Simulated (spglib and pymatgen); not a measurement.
# CsYbF3 in Pm-3m

```cif
data_CsF3Yb
_chemical_formula_sum 'Cs1 Yb1 F3'
_space_group_name_H-M_alt 'Pm-3m'
_space_group_IT_number 221
_space_group_name_Hall '-P 4 2 3'
_cell_length_a 4.50879
_cell_length_b 4.50879
_cell_length_c 4.50879
_cell_angle_alpha 90.000
_cell_angle_beta 90.000
_cell_angle_gamma 90.000
loop_
_atom_site_label
_atom_site_type_symbol
_atom_site_symmetry_multiplicity
_atom_site_Wyckoff_symbol
_atom_site_fract_x
_atom_site_fract_y
_atom_site_fract_z
_atom_site_occupancy
Cs1 Cs 1 a 0.00000 0.00000 0.00000 1
Yb1 Yb 1 b 0.50000 0.50000 0.50000 1
F1 F 3 c 0.00000 0.50000 0.50000 1
```

Problem. How many optical modes are there at Γ, of which symmetry, and which show in IR and Raman spectra?

Solution. Point group m-3m, 5 atoms in the primitive cell, 15 modes. Γ = 4T1u + T2u. Acoustic: T1u. IR active: 3T1u. Raman active: none. Silent: T2u. (Labels as in phonopy's character tables, standard setting.)

Structure: Materials Project mp-8398, relaxed with DFT. By spglib and pymatgen, symprec 0.01 Å.
